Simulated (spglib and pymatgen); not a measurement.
Cs₂InAgCl₆ in Fm-3m

Space group Fm-3m (No. 225); a = 10.680 Å, b = 10.680 Å, c = 10.680 Å, α = 90.00°, β = 90.00°, γ = 90.00°

| atom | site | symmetry | x | y | z |
|---|---|---|---|---|---|
| Cs | 8c | -43m | 0.2500 | 0.2500 | 0.2500 |
| In | 4a | m-3m | 0.0000 | 0.0000 | 0.0000 |
| Ag | 4b | m-3m | 0.5000 | 0.5000 | 0.5000 |
| Cl | 24e | 4m.m | 0.0000 | 0.0000 | 0.2406 |

Question: List all atoms of the conventional cell.

Answer: 40 atoms, in fractional coordinates:

| atom | x | y | z |
|---|---|---|---|
| Cs | 0.2500 | 0.2500 | 0.2500 |
| Cs | 0.2500 | 0.2500 | 0.7500 |
| Cs | 0.2500 | 0.7500 | 0.2500 |
| Cs | 0.2500 | 0.7500 | 0.7500 |
| Cs | 0.7500 | 0.2500 | 0.2500 |
| Cs | 0.7500 | 0.2500 | 0.7500 |
| Cs | 0.7500 | 0.7500 | 0.2500 |
| Cs | 0.7500 | 0.7500 | 0.7500 |
| In | 0.0000 | 0.0000 | 0.0000 |
| In | 0.0000 | 0.5000 | 0.5000 |
| In | 0.5000 | 0.0000 | 0.5000 |
| In | 0.5000 | 0.5000 | 0.0000 |
| Ag | 0.0000 | 0.0000 | 0.5000 |
| Ag | 0.0000 | 0.5000 | 0.0000 |
| Ag | 0.5000 | 0.0000 | 0.0000 |
| Ag | 0.5000 | 0.5000 | 0.5000 |
| Cl | 0.0000 | 0.0000 | 0.2406 |
| Cl | 0.0000 | 0.0000 | 0.7594 |
| Cl | 0.0000 | 0.2406 | 0.0000 |
| Cl | 0.0000 | 0.2594 | 0.5000 |
| Cl | 0.0000 | 0.5000 | 0.2594 |
| Cl | 0.0000 | 0.5000 | 0.7406 |
| Cl | 0.0000 | 0.7406 | 0.5000 |
| Cl | 0.0000 | 0.7594 | 0.0000 |
| Cl | 0.2406 | 0.0000 | 0.0000 |
| Cl | 0.2406 | 0.5000 | 0.5000 |
| Cl | 0.2594 | 0.0000 | 0.5000 |
| Cl | 0.2594 | 0.5000 | 0.0000 |
| Cl | 0.5000 | 0.0000 | 0.2594 |
| Cl | 0.5000 | 0.0000 | 0.7406 |
| Cl | 0.5000 | 0.2406 | 0.5000 |
| Cl | 0.5000 | 0.2594 | 0.0000 |
| Cl | 0.5000 | 0.5000 | 0.2406 |
| Cl | 0.5000 | 0.5000 | 0.7594 |
| Cl | 0.5000 | 0.7406 | 0.0000 |
| Cl | 0.5000 | 0.7594 | 0.5000 |
| Cl | 0.7406 | 0.0000 | 0.5000 |
| Cl | 0.7406 | 0.5000 | 0.0000 |
| Cl | 0.7594 | 0.0000 | 0.0000 |
| Cl | 0.7594 | 0.5000 | 0.5000 |

The structure is the DFT-relaxed one (GGA, GGA+U or r2SCAN) of Materials Project entry mp-1096926. (spglib and pymatgen; tolerance 0.01 Å.)
